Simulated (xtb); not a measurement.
AlF, charge -1, doublet, at a GFN2-xTB geometry (such geometries of metal compounds can be far from the true shape) (a state made from the parent by changing its charge; the spin is typed, not shown lowest), atoms displaced at random by about 0.02 Å a coordinate; xtb with GFN2-xTB.

The xtb input:
```
$ xtb mol.xyz --gfn 2 --chrg -1 --uhf 1 --opt crude --json

# file mol.xyz
2

Al    -0.01251279     0.02184747    -0.78193104
F      0.00102285     0.01251418     1.15040222
```

The log (banner, timings and long lists left out):

```
   ID    Z sym.   atoms
    1   13 Al     1
    2    9 F      2

           -------------------------------------------------
          |                Calculation Setup                |
           -------------------------------------------------

           -------------------------------------------------
          |                 G F N 2 - x T B                 |
           -------------------------------------------------

          ...................................................
          :                      SETUP                      :
          :.................................................:
          :  # basis functions                  14          :
          :  # atomic orbitals                  13          :
          :  # shells                            5          :
          :  # electrons                        11          :
          :  max. iterations                   250          :
          :  Hamiltonian                  GFN2-xTB          :
          :  restarted?                      false          :
          :  GBSA solvation                  false          :
          :  PC potential                    false          :
          :  electronic temp.          300.0000000     K    :
          :  accuracy                    1.0000000          :
          :  -> integral cutoff          0.2500000E+02      :
          :  -> integral neglect         0.1000000E-07      :
          :  -> SCF convergence          0.1000000E-05 Eh   :
          :  -> wf. convergence          0.1000000E-03 e    :
          :  Broyden damping             0.4000000          :
          :  net charge                         -1          :
          :  unpaired electrons                  1          :
          ...................................................

 iter      E             dE          RMSdq      gap      omega  full diag
   1     -5.8665923 -0.586659E+01  0.118E+01    0.00       0.0  T
   2     -5.8925644 -0.259721E-01  0.713E+00    0.00       1.0  T
   3     -5.8935756 -0.101126E-02  0.709E+00    0.00       1.0  T
   4     -5.8927736  0.802020E-03  0.362E+00    0.00       1.0  T
   5     -5.8938569 -0.108332E-02  0.723E-01    0.00       1.0  T
   6     -5.8938745 -0.175976E-04  0.958E-02    0.00       1.0  T
   7     -5.8938753 -0.744363E-06  0.156E-02    0.00       4.5  T
   8     -5.8938754 -0.128678E-06  0.247E-03    0.00      28.6  T
   9     -5.8938754 -0.714498E-09  0.117E-03    0.00      60.4  T
  10     -5.8938754 -0.110457E-09  0.206E-05    0.00    3440.7  T
  11     -5.8938754 -0.559552E-13  0.397E-06    0.00   17789.2  T

   *** convergence criteria satisfied after 11 iterations ***

         :::::::::::::::::::::::::::::::::::::::::::::::::::::
         ::                     SUMMARY                     ::
         :::::::::::::::::::::::::::::::::::::::::::::::::::::
         :: total energy              -5.892555273992 Eh    ::
         :: gradient norm              0.001171997758 Eh/a0 ::
         :: HOMO-LUMO gap              0.000000000006 eV    ::
         ::.................................................::
         :: SCC energy                -5.893875380167 Eh    ::
         :: -> isotropic ES            0.188935767287 Eh    ::
         :: -> anisotropic ES         -0.002161459976 Eh    ::
         :: -> anisotropic XC          0.000606680022 Eh    ::
         :: -> dispersion             -0.000498557580 Eh    ::
         :: repulsion energy           0.001320106175 Eh    ::
         :: add. restraining           0.000000000000 Eh    ::
         :: total charge              -1.000000000000 e     ::
         :::::::::::::::::::::::::::::::::::::::::::::::::::::

      -----------------------------------------------------------
     |                   =====================                   |
     |                        A N C O P T                        |
     |                   =====================                   |
[...]
 * total energy  :    -5.8925553 Eh     change       -0.1776357E-13 Eh
   *** GEOMETRY OPTIMIZATION CONVERGED AFTER 1 ITERATIONS ***
         :: total energy              -5.892555273992 Eh    ::
[...]
         :: gradient norm              0.001171961794 Eh/a0 ::
         :: HOMO-LUMO gap              0.000000000118 eV    ::
         ::.................................................::
         :: SCC energy                -5.893875380167 Eh    ::
         :: -> isotropic ES            0.188935787354 Eh    ::
         :: -> anisotropic ES         -0.002161464183 Eh    ::
         :: -> anisotropic XC          0.000606683080 Eh    ::
         :: -> dispersion             -0.000498557611 Eh    ::
         :: repulsion energy           0.001320106175 Eh    ::
         :: add. restraining           0.000000000000 Eh    ::
         :: total charge              -1.000000000000 e     ::
         :::::::::::::::::::::::::::::::::::::::::::::::::::::

           -------------------------------------------------
          |                Property Printout                |
           -------------------------------------------------

    * Orbital Energies and Occupations

         #    Occupation            Energy/Eh            Energy/eV
      -------------------------------------------------------------
         1        2.0000           -0.4578247             -12.4580
         2        2.0000           -0.1751529              -4.7662
         3        2.0000           -0.1693692              -4.6088
         4        2.0000           -0.1693692              -4.6088
         5        2.0000           -0.0186398              -0.5072
         6        0.5000            0.0826164               2.2481 (HOMO)
         7        0.5000            0.0826164               2.2481 (LUMO)
         8                          0.1375618               3.7432
         9                          0.2004339               5.4541
        10                          0.2004339               5.4541
        11                          0.2552627               6.9461
        12                          0.2552627               6.9461
        13                          0.6912730              18.8105
      -------------------------------------------------------------
                  HL-Gap            0.0000000 Eh            0.0000 eV
             Fermi-level            0.0573024 Eh            1.5593 eV

     #   Z          covCN         q      C6AA      α(0)
     1  13 Al       0.654    -0.458   456.993    55.717
     2   9 F        0.654    -0.542    15.473     4.643

 Mol. C6AA /au·bohr⁶  :        599.935999
 Mol. C8AA /au·bohr⁸  :      49225.480065
 Mol. α(0) /au        :         60.359995

Wiberg/Mayer (AO) data.
largest (>0.10) Wiberg bond orders for each atom

 ---------------------------------------------------------------------------
     #   Z sym  total        # sym  WBO       # sym  WBO       # sym  WBO
 ---------------------------------------------------------------------------
     1  13 Al   0.831 --     2 F    0.831
     2   9 F    0.831 --     1 Al   0.831
 ---------------------------------------------------------------------------

Topologies differ in total number of bonds
Writing topology from bond orders to xtbtopo.mol

molecular dipole:
                 x           y           z       tot (Debye)
 q only:        0.010      -0.032      -0.501
   full:        0.011      -0.033      -0.340       0.869
molecular quadrupole (traceless):
                xx          xy          yy          xz          yz          zz
 q only:        1.781       0.001       1.780      -0.027       0.000      -3.560
  q+dip:        2.080       0.001       2.079      -0.037       0.013      -4.159
   full:        1.716       0.001       1.715      -0.029       0.007      -3.431

optimized geometry written to: xtbopt.xyz

           -------------------------------------------------
          | TOTAL ENERGY               -5.892555273992 Eh   |
          | GRADIENT NORM               0.001171961794 Eh/α |
          | HOMO-LUMO GAP               0.000000000118 eV   |
           -------------------------------------------------
```
